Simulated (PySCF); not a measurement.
Gas-phase reaction: SiHF3 + 2 H = SiHF + 2 HF

Energies from PySCF (xtb for GFN2), thermal terms from the rigid-rotor harmonic-oscillator model, ideal gas at 1 bar. † marks an energy on the PBE0/def2-TZVP geometry and frequencies; other levels use their own. MP2 and CCSD(T) freeze the core. Open shells (unrestricted): H (multiplicity 2); the rest are closed-shell singlets. GFN2 has no spin-polarisation term. SiHF: computed as isolated molecules; such fragments, hydroxides, amides, oligomers or adducts are transient or little studied in the gas. MP2 isn't extrapolated to the basis-set limit; its ΔH°(298 K) is 100.3 kJ in def2-SVP and 102.5 kJ in def2-TZVPP. CCSD(T) isn't extrapolated to the basis-set limit; its ΔH°(298 K) is 51.5 kJ in def2-SVP and 61.0 kJ in def2-TZVPP. The harmonic model lacks anharmonicity and excited electronic states, which grow with temperature; levels with a mode under 35 cm⁻¹ are left out.

ΔH° and ΔS° at 298 K: CCSD(T)/def2-SVP† 51 kJ, 79 J/K; GFN2-xTB 22 kJ, 71 J/K; HF/def2-TZVP† 193 kJ, 79 J/K; M06-2X/def2-TZVP† 92 kJ, 79 J/K; MP2/def2-SVP† 100 kJ, 79 J/K; PBE/def2-SVP 78 kJ, 78 J/K.

Task: With the heat capacities included, give log10 K (1 bar) at 600, 1200, 1400, 1600, 2000 K from CCSD(T)/def2-SVP†, GFN2-xTB, HF/def2-TZVP†, M06-2X/def2-TZVP†, MP2/def2-SVP†, PBE/def2-SVP.

Result: 
```tsv
T (K)	CCSD(T)/def2-SVP†	GFN2-xTB	HF/def2-TZVP†	M06-2X/def2-TZVP†	MP2/def2-SVP†	PBE/def2-SVP
600	-0.5	1.6	-12.8	-4.1	-4.8	-2.9
1200	1.3	2.0	-4.9	-0.5	-0.9	0.0
1400	1.4	2.0	-3.8	-0.1	-0.4	0.3
1600	1.5	2.0	-3.1	0.2	-0.1	0.6
2000	1.6	1.9	-2.1	0.6	0.4	0.9
```
